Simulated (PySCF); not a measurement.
Gas-phase reaction: 3 AlH3.NH3 + 2 N ⇌ 3 AlH + 5 NH3

Method: PySCF energies (xtb for GFN2) plus ideal-gas RRHO corrections (1 bar). † marks an energy on the PBE0/def2-TZVP geometry and frequencies; other levels use their own. CCSD(T) freezes the core. 6-31G* has spherical d functions here. Open shells (unrestricted): N (multiplicity 4); the rest are closed-shell singlets. GFN2 has no spin-polarisation term. Adducts (AlH3.NH3) have no counterpoise correction, and HF, PBE, BLYP, B3LYP and PBE0 lack dispersion. AlH3.NH3: computed as isolated molecules; such fragments, hydroxides, amides, oligomers or adducts are transient or little studied in the gas. CCSD(T) isn't extrapolated to the basis-set limit.

CCSD(T)/def2-SVP† gives ΔH°(298 K) = -143 kJ.

Problem. What do ωB97X-V/def2-TZVP†, HF/6-31G*, GFN2-xTB give?

Solution. ωB97X-V/def2-TZVP†: -275 kJ; HF/6-31G*: 246 kJ; GFN2-xTB: -479 kJ. For scale, ΔH°(298 K) is -143 kJ at this level, -326 kJ at ωB97M-V/def2-TZVP†, and runs from -479 to 246 kJ over the 20 levels computed.
